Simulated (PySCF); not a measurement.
Gas-phase reaction: 2 WF₆ + 2 NH₂ = 2 WF₄NH + 2 HF + F₂

Method: PySCF energies (xtb for GFN2) plus ideal-gas RRHO corrections (1 bar). † marks an energy on the PBE0/def2-TZVP geometry and frequencies; other levels use their own. Open shells (unrestricted): NH₂ (multiplicity 2); the rest are closed-shell singlets. GFN2 has no spin-polarisation term. W: scalar-relativistic def2 core potential, no spin-orbit coupling. WF₄NH: computed as isolated molecules; such fragments, hydroxides, amides, oligomers or adducts are transient or little studied in the gas.

LDA/def2-TZVP† gives ΔH°(298 K) = 325 kJ.

Q: What do PBE0/def2-SVP†, HF/def2-TZVP†, GFN2-xTB give?

A: PBE0/def2-SVP†: 356 kJ; HF/def2-TZVP†: 498 kJ; GFN2-xTB: 751 kJ. For scale, ΔH°(298 K) is 325 kJ at this level, 341 kJ at ωB97M-V/def2-TZVP†, and runs from 227 to 751 kJ over the 17 levels computed.
